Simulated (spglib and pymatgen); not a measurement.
This cell was written in a non-standard basis with a shifted origin.

```
NiP3W2
1.0
   -2.21501     0.00000     8.24769
    0.00000    -3.25647     0.00000
    6.33642     1.62824     0.00000
Ni P W
2 6 4
Direct
  0.57719   0.53304   0.68466
  0.07719   0.03304   0.68466
  0.01201   0.40706   0.43270
  0.42252   0.35251   0.32360
  0.14237   0.65902   0.93662
  0.73186   0.71357   0.04572
  0.38401   0.05180   0.72218
  0.77037   0.01428   0.64714
  0.95213   0.20753   0.03364
  0.70909   0.35631   0.33120
  0.44529   0.70977   0.03812
  0.20225   0.85855   0.33568
```

Task: What is the symmetry of this crystal? Give space group, standard cell and sites.

Result: Monoclinic, point group 2/m, Pearson symbol mS24; the primitive cell holds 12 atoms. Sites, in one of the equivalent choices of origin:

Space group C2/m (No. 12); a = 12.6728 Å, b = 3.2565 Å, c = 8.5399 Å, α = γ = 90.00°, β = 105.03°

```
atom  site  symmetry       x       y       z
----  ----  --------  ------  ------  ------
Ni      2c       2/m  0.5000  0.5000  0.5000
Ni      2b       2/m  0.0000  0.5000  0.0000
P       4i         m  0.3740  0.0000  0.4348
P       4i         m  0.1805  0.5000  0.1547
P       4i         m  0.0188  0.0000  0.8068
W       4i         m  0.1745  0.0000  0.3749
W       4i         m  0.3233  0.0000  0.1319
```

The structure is the DFT-relaxed one (GGA, GGA+U or r2SCAN) of Materials Project entry mp-29618. Worked out with spglib and pymatgen to 0.01 Å.
